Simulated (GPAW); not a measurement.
# Work function of 2H-HfBr2 monolayer at several levels, part 2 of 3

Aim: the work function of both faces of 2H-HfBr2 monolayer, and its spread over functionals and bases. Where a layer proves gapped, the work function hangs on where the smearing puts the Fermi level, and the band edges take its place.

GPAW 26.7.0; GPAW, PAW setups; layer in a repeated cell with vacuum, relaxation of atoms and in-plane cell (the session's first sound run).

So far, upper work function (eV): step 3 (the slab's potential, PBE, GPAW) 3.02; step 4 (RPBE) 2.92; step 5 (LDA) 3.29; step 6 (GPAW, PAW setups) 3.47.

## 7. Self-consistent run: xc = "revPBE"

Level of this step: GPAW, PAW setups; slab in vacuum (GPAW).

The same geometry under revPBE, to see how far the functional moves the levels against the vacuum.

File run.py:

```python
import json
import numpy as np
from ase import Atoms
from gpaw import GPAW, PW

slab = Atoms(
    ['Br', 'Hf', 'Br'],
    positions=[
        [0.00000, 2.02042, 7.00000],
        [0.00000, -0.00000, 8.84927],
        [0.00000, 2.02042, 10.69855]],
    cell=[[3.49948, -0.0, 0.0], [-1.74974, 3.03063, 0.0], [0.0, 0.0, 17.6985]],
    pbc=[True, True, False])

slab.calc = GPAW(mode=PW(400), xc='revPBE', kpts={'size': (9, 9, 1), 'gamma': True},
                 occupations={'name': 'fermi-dirac', 'width': 0.05}, nbands='160%',
                 convergence={'density': 1e-05}, maxiter=200,
                 poissonsolver={'dipolelayer': 'xy'},
                 symmetry={'tolerance': 1e-3}, txt='slab.txt')
result = {}
energy = slab.get_potential_energy()
fermi = slab.calc.get_fermi_level()
v = slab.calc.get_electrostatic_potential().mean((0, 1)) - fermi
n = slab.calc.get_pseudo_density().mean((0, 1))
L = slab.cell[2, 2]
z = np.arange(len(v)) * L / len(v)
low, high = slab.positions[:, 2].min(), slab.positions[:, 2].max()
below, above = np.interp([low - 4.8, high + 4.8], z, v)
slopes = [np.interp(x, z, np.gradient(v, z)) for x in (low - 4.8, high + 4.8)]
eps = np.array([[slab.calc.get_eigenvalues(k, s) for k in range(len(slab.calc.get_ibz_k_points()))]
                for s in range(slab.calc.get_number_of_spins())]) - fermi
top, bottom = eps[eps < 0].max(), eps[eps > 0].min()
dipole = slab.get_dipole_moment()[2]
print(f'energy {energy:.4f} eV, Fermi level {fermi:.4f} eV, dipole {dipole:.5f} e A')
print(f'potential 4.8 A off the faces, from the Fermi level: lower {below:.4f} eV, upper {above:.4f} eV')
print(f'slope of the potential there: lower {slopes[0]:.5f}, upper {slopes[1]:.5f} eV/A')
print(f'nearest levels on the mesh: {top:.4f} and {bottom:.4f} eV')
print('magnetic moment', round(slab.get_magnetic_moment(), 3))
result.update(energy=energy, fermi=fermi, dipole=dipole, below=below, above=above, slopes=slopes, edges=[top, bottom],
              z=z.tolist(), v=v.tolist(), n=n.tolist(), positions=slab.positions.tolist(),
              forces=slab.get_forces(apply_constraint=False).tolist(), moments=slab.get_magnetic_moments().tolist())
json.dump(result, open('result.json', 'w'))
```

Started as:

```console
$ OMP_NUM_THREADS=1 OPENBLAS_NUM_THREADS=1 python run.py
```

The log of the run:

```text
energy -13.2698 eV, Fermi level 1.2924 eV, dipole 0.00045 e A
potential 4.8 A off the faces, from the Fermi level: lower 2.9159 eV, upper 2.9067 eV
slope of the potential there: lower -0.00019, upper 0.00019 eV/A
nearest levels on the mesh: -0.4078 and 0.4683 eV
magnetic moment 0.0
```

It took 8.4 s on 1 thread of AMD EPYC 9R45 (Zen 5), shared host; peak memory 0.18 GiB.

Numbers from this step:

| Property | Result |
| --- | --- |
| dipole along the normal | 4.47e-4 e·Å |
| levels nearest the Fermi level on the mesh | -0.4078, 0.4683 eV from the Fermi level |
| upper work function | 2.907 eV |
| lower work function | 2.916 eV |
| upper ionisation energy | 3.314 eV |

The electrostatic potential energy of an electron (without an applied field's), less the Fermi level, planar mean by z:

```
z (Å)  electrostatic potential energy of an electron (without an applied field's), less the Fermi level, planar mean (eV)
  0.0                                                                                                                2.91
  0.5                                                                                                                2.92
  1.0                                                                                                                2.92
  1.5                                                                                                                2.92
  2.0                                                                                                                2.92
  2.5                                                                                                                2.92
  3.0                                                                                                                2.92
  3.5                                                                                                                2.91
  4.0                                                                                                                2.91
  4.5                                                                                                                2.89
  5.0                                                                                                                2.82
  5.5                                                                                                                2.47
  6.0                                                                                                               0.784
  6.5                                                                                                               -6.70
  7.0                                                                                                               -17.0
  7.5                                                                                                               -8.40
  8.0                                                                                                               -5.56
  8.5                                                                                                               -14.7
  9.0                                                                                                               -18.5
  9.5                                                                                                               -8.15
 10.0                                                                                                               -5.55
 10.5                                                                                                               -15.1
 11.0                                                                                                               -12.0
 11.5                                                                                                               -1.10
 12.0                                                                                                                2.09
 12.5                                                                                                                2.73
 13.0                                                                                                                2.87
 13.5                                                                                                                2.90
 14.0                                                                                                                2.90
 14.5                                                                                                                2.91
 15.0                                                                                                                2.91
 15.5                                                                                                                2.91
 16.0                                                                                                                2.91
 16.5                                                                                                                2.91
 17.0                                                                                                                2.91
 17.5                                                                                                                2.91
```

The highest filled level lies 0.408 eV under the Fermi level, so the ionisation energy from the upper face is 2.907 + 0.408 = 3.314 eV, against 3.414 eV in the base run.

## 8. OptPBE vdW: xc = "optPBE-vdW"

The same geometry under optPBE-vdW, to see how far the functional moves the levels against the vacuum (the van der Waals functionals take revPBE setups).

run.py, as its differences from that of step 7:

```diff
@@ -14,3 +14,3 @@
 
-slab.calc = GPAW(mode=PW(400), xc='revPBE', kpts={'size': (9, 9, 1), 'gamma': True},
+slab.calc = GPAW(mode=PW(400), xc='optPBE-vdW', kpts={'size': (9, 9, 1), 'gamma': True},
                  occupations={'name': 'fermi-dirac', 'width': 0.05}, nbands='160%',
```

The log of the run:

```text
energy -55.1184 eV, Fermi level 0.9849 eV, dipole 0.00045 e A
potential 4.8 A off the faces, from the Fermi level: lower 3.3087 eV, upper 3.2994 eV
slope of the potential there: lower -0.00028, upper 0.00028 eV/A
nearest levels on the mesh: -0.3930 and 0.4537 eV
magnetic moment 0.0
```

It took 13 s on 1 thread; peak memory 0.33 GiB.

Numbers from this step:

```
levels nearest the Fermi level on the mesh : -0.3930, 0.4537 eV from the Fermi level
upper work function                        : 3.299 eV
lower work function                        : 3.309 eV
upper ionisation energy                    : 3.692 eV
```

The electrostatic potential energy of an electron (without an applied field's), less the Fermi level, planar mean by z:

```
z (Å)  electrostatic potential energy of an electron (without an applied field's), less the Fermi level, planar mean (eV)
  0.0                                                                                                                3.30
  0.5                                                                                                                3.31
  1.0                                                                                                                3.31
  1.5                                                                                                                3.31
  2.0                                                                                                                3.31
  2.5                                                                                                                3.31
  3.0                                                                                                                3.31
  3.5                                                                                                                3.31
  4.0                                                                                                                3.30
  4.5                                                                                                                3.28
  5.0                                                                                                                3.19
  5.5                                                                                                                2.81
  6.0                                                                                                                1.05
  6.5                                                                                                               -6.49
  7.0                                                                                                               -16.9
  7.5                                                                                                               -8.27
  8.0                                                                                                               -5.46
  8.5                                                                                                               -14.6
  9.0                                                                                                               -18.4
  9.5                                                                                                               -8.04
 10.0                                                                                                               -5.44
 10.5                                                                                                               -15.0
 11.0                                                                                                               -11.8
 11.5                                                                                                              -0.858
 12.0                                                                                                                2.40
 12.5                                                                                                                3.09
 13.0                                                                                                                3.25
 13.5                                                                                                                3.28
 14.0                                                                                                                3.30
 14.5                                                                                                                3.30
 15.0                                                                                                                3.30
 15.5                                                                                                                3.30
 16.0                                                                                                                3.30
 16.5                                                                                                                3.30
 17.0                                                                                                                3.30
 17.5                                                                                                                3.30
```

The highest filled level lies 0.393 eV under the Fermi level, so the ionisation energy from the upper face is 3.299 + 0.393 = 3.692 eV, against 3.414 eV in the base run.

## 9. Real-space grid: mode = "fd"

A real-space grid is a second complete basis, so it checks the plane-wave result.

run.py, as its differences from that of step 8:

```diff
@@ -3,3 +3,3 @@
 from ase import Atoms
-from gpaw import GPAW, PW
+from gpaw import GPAW
 
@@ -14,3 +14,3 @@
 
-slab.calc = GPAW(mode=PW(400), xc='optPBE-vdW', kpts={'size': (9, 9, 1), 'gamma': True},
+slab.calc = GPAW(mode='fd', h=0.18, xc='PBE', kpts={'size': (9, 9, 1), 'gamma': True},
                  occupations={'name': 'fermi-dirac', 'width': 0.05}, nbands='160%',
```

The log of the run:

```text
energy -14.1721 eV, Fermi level -3.0214 eV, dipole 0.00055 e A
potential 4.8 A off the faces, from the Fermi level: lower 3.0259 eV, upper 3.0167 eV
slope of the potential there: lower -0.00016, upper 0.00016 eV/A
nearest levels on the mesh: -0.3985 and 0.4590 eV
magnetic moment 0.0
```

Wall time 23 s (1 thread); peak memory 0.35 GiB.

This step gave:

* dipole along the normal: 5.47e-4 e·Å
* levels nearest the Fermi level on the mesh: -0.3985, 0.4590 eV from the Fermi level
* upper work function: 3.017 eV
* lower work function: 3.026 eV
* upper ionisation energy: 3.415 eV

(Part 2 of 3 ends here.)

[Logs are printed without paths, hosts, clocks, repeated set-up lines and the standing remarks that a program may print on its own settings, such as how far it seeks lower states.]

[Hosts, paths, dates, database ids (printed as entryN), source tags and the programs' standing remarks are cut or masked in the printed files.]
